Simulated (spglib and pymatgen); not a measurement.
Space group P-4m2 (No. 115); a = b = 4.1396 Å, c = 14.1513 Å, α = β = γ = 90.00°

```csv
atom,site,symmetry,x,y,z
Pr,2g,2mm.,0.5000,0.0000,0.1615
Pr,2g,2mm.,0.0000,0.5000,0.3445
Fe,1c,-4m2,0.5000,0.5000,0.5000
Fe,1a,-4m2,0.0000,0.0000,0.0000
Fe,1d,-4m2,0.0000,0.0000,0.5000
Si,2g,2mm.,0.5000,0.0000,0.4207
Si,2g,2mm.,0.0000,0.5000,0.0842
Ru,1b,-4m2,0.5000,0.5000,0.0000
```

**Question.** Which lines does a powder of this crystal give with neutron radiation (λ = 1.5401 Å)?

**Answer.** Simulated powder pattern, neutron, λ = 1.5401 Å (kinematic, ideal powder, no thermal factors, coherent scattering alone; the 30 strongest lines at most, above 1 %, up to 2θ = 90°):

```json
[
 {"2θ (°)": "12.50", "d (Å)": "7.076", "I/Imax (%)": "100", "hkl": "(002)"},
 {"2θ (°)": "25.14", "d (Å)": "3.538", "I/Imax (%)": "4.6", "hkl": "(004)"},
 {"2θ (°)": "33.08", "d (Å)": "2.705", "I/Imax (%)": "54", "hkl": "(112)"},
 {"2θ (°)": "33.28", "d (Å)": "2.689", "I/Imax (%)": "36", "hkl": "(104)"},
 {"2θ (°)": "38.11", "d (Å)": "2.359", "I/Imax (%)": "12", "hkl": "(006)"},
 {"2θ (°)": "39.93", "d (Å)": "2.255", "I/Imax (%)": "99", "hkl": "(114)"},
 {"2θ (°)": "43.68", "d (Å)": "2.070", "I/Imax (%)": "68", "hkl": "(200)"},
 {"2θ (°)": "45.61", "d (Å)": "1.987", "I/Imax (%)": "34", "hkl": "(202)"},
 {"2θ (°)": "49.58", "d (Å)": "1.837", "I/Imax (%)": "26", "hkl": "(116)"},
 {"2θ (°)": "51.07", "d (Å)": "1.787", "I/Imax (%)": "5.1", "hkl": "(204)"},
 {"2θ (°)": "51.61", "d (Å)": "1.769", "I/Imax (%)": "3.0", "hkl": "(008)"},
 {"2θ (°)": "56.00", "d (Å)": "1.640", "I/Imax (%)": "29", "hkl": "(214)"},
 {"2θ (°)": "56.51", "d (Å)": "1.627", "I/Imax (%)": "18", "hkl": "(108)"},
 {"2θ (°)": "59.34", "d (Å)": "1.556", "I/Imax (%)": "22", "hkl": "(206)"},
 {"2θ (°)": "61.15", "d (Å)": "1.514", "I/Imax (%)": "35", "hkl": "(118)"},
 {"2θ (°)": "63.49", "d (Å)": "1.464", "I/Imax (%)": "37", "hkl": "(220)"},
 {"2θ (°)": "65.00", "d (Å)": "1.433", "I/Imax (%)": "19", "hkl": "(222)"},
 {"2θ (°)": "69.41", "d (Å)": "1.352", "I/Imax (%)": "3.2", "hkl": "(224)"},
 {"2θ (°)": "69.87", "d (Å)": "1.345", "I/Imax (%)": "7.6", "hkl": "(208)"},
 {"2θ (°)": "73.49", "d (Å)": "1.287", "I/Imax (%)": "29", "hkl": "(312)"},
 {"2θ (°)": "73.60", "d (Å)": "1.286", "I/Imax (%)": "9.9", "hkl": "(304)"},
 {"2θ (°)": "74.04", "d (Å)": "1.279", "I/Imax (%)": "25", "hkl": "(218)"},
 {"2θ (°)": "74.37", "d (Å)": "1.274", "I/Imax (%)": "24", "hkl": "(1 1 10)"},
 {"2θ (°)": "76.52", "d (Å)": "1.244", "I/Imax (%)": "15", "hkl": "(226)"},
 {"2θ (°)": "77.69", "d (Å)": "1.228", "I/Imax (%)": "71", "hkl": "(314)"},
 {"2θ (°)": "81.53", "d (Å)": "1.179", "I/Imax (%)": "12", "hkl": "(0 0 12)"},
 {"2θ (°)": "82.47", "d (Å)": "1.168", "I/Imax (%)": "7.7", "hkl": "(2 0 10)"},
 {"2θ (°)": "84.56", "d (Å)": "1.145", "I/Imax (%)": "25", "hkl": "(316)"},
 {"2θ (°)": "86.14", "d (Å)": "1.128", "I/Imax (%)": "6.0", "hkl": "(228)"},
 {"2θ (°)": "89.68", "d (Å)": "1.092", "I/Imax (%)": "16", "hkl": "(324)"}
]
```

Coordinates from mp-1219876 of the Materials Project (computed, not measured). Worked out with spglib and pymatgen to 0.01 Å.
